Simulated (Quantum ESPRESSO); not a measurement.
# Cs2KInCl6: field gradients at the nuclei

```
CELL_PARAMETERS angstrom
      0.00000     5.57812     5.57812
      5.57812     0.00000     5.57812
      5.57812     5.57812     0.00000
ATOMIC_POSITIONS crystal
  K  0.50000 0.50000 0.50000
  Cs 0.75000 0.75000 0.75000
  Cs 0.25000 0.25000 0.25000
  In 0.00000 0.00000 0.00000
  Cl 0.77143 0.22857 0.22857
  Cl 0.22857 0.77143 0.77143
  Cl 0.22857 0.77143 0.22857
  Cl 0.77143 0.22857 0.77143
  Cl 0.22857 0.22857 0.77143
  Cl 0.77143 0.77143 0.22857
```
The geometry is a computed Materials Project entry, not a measured one. It is Cs2KInCl6 in Fm-3m; whether this form has been observed was not checked. Stability against distortions was not tested.

Convention: |Vzz| is the largest principal value, η_Q = (Vxx − Vyy)/Vzz, |C_Q| = |eQVzz/h|. Cores are frozen. Against all-electron runs on small test molecules, this scheme's |Vzz| missed by −3 to −9 % on Cl.

Quadrupole moments taken as inputs (sizes, barn, from the tables of PySCF and pymatgen): ³⁹K 0.0585, ¹³³Cs 0.00343, ¹¹⁵In 0.77, ³⁵Cl 0.0817.

Q: What do the calculations give at each independent site (field gradients by PBE PAW (JTH datasets; density from pw.x of a modified build of Quantum ESPRESSO, gradients reconstructed from it by a script), 25 Ha, k-mesh 4×4×4 through Γ)?

A: 
| site | site symmetry | Vzz (10²¹ V/m²) | η_Q | ∣C_Q∣ (MHz) |
|---|---|---|---|---|
| K (atom 1) | m-3m | 0 | – | 0 (³⁹K) |
| Cs (atoms 2, 3) | -43m | 0 | – | 0 (¹³³Cs) |
| In (atom 4) | m-3m | 0 | – | 0 (¹¹⁵In) |
| Cl (atoms 5, 6, 7, 8, 9, 10) | 4mm | 11.60 | 0.00 | 22.9 (³⁵Cl) |
